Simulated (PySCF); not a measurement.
**Computed properties of Al(H)2(iPr) (C3H9Al), SMILES C[CH](C)[AlH2]**

Al(H)2(iPr) (C3H9Al), SMILES C[CH](C)[AlH2]. Geometry: PBE0-D3(BJ)/def2-SVP. One conformer was computed; it need not be the lowest. All values are computed for the isolated molecule unless a solvent is named; none is compared with measurement here.

**Structure.** The optimised structure has Cs symmetry. All 33 harmonic modes at PBE0-D3(BJ)/def2-SVP (PySCF) are real, so it is a minimum. With heavy atoms numbered as in [AlH2:1][CH:4]([CH3:5])[CH3:6], the shortest bond between them is C4–C5 at 1.530 Å and the longest Al1–C4 at 1.975 Å.

**Vibrations.** The strongest infrared lines (harmonic, unscaled, degenerate partners summed) lie at 790 cm⁻¹ (317 km/mol, H 93 %), 1913 cm⁻¹ (271 km/mol, H 95 %), 620 cm⁻¹ (181 km/mol, H 67 %, C 17 %, Al 16 %). The softest mode is at 54 cm⁻¹ and the zero-point energy is 66.2 kcal/mol.

**Electronic structure.** CAM-B3LYP/def2-TZVP (PySCF) places the frontier levels at -8.52 and -0.48 eV, a gap of 8.04 eV, and gives a dipole moment of 0.65 D and a mean polarisability of 65.0 bohr³. PBE/def2-TZVP (PySCF) at the same geometry gives -5.97 and -2.15 eV, so its gap is 4.22 eV narrower. An orbital gap is neither the optical nor the fundamental gap.

**Excitations.** TDA-M06-2X/def2-SVPD (PySCF) has S1 at 4.42 eV (281 nm, f = 0.001, dark); the most intense of the 10 singlets computed lies at 7.57 eV (f = 0.17). T1 (TDA) is at 4.07 eV, 0.35 eV under S1. TDA-PBE/def2-SVPD (PySCF) puts S1 at 3.91 eV. No vertical singlet excitation falls in the visible range (under 3.1 eV).

**NMR.** GIAO shifts at KT2/pcSseg-1 (PySCF) (non-relativistic, atoms alike by connectivity averaged): ¹³C from 23.4 to 27.3 ppm against TMS; ¹H from 0.6 to 6.0 ppm against TMS.
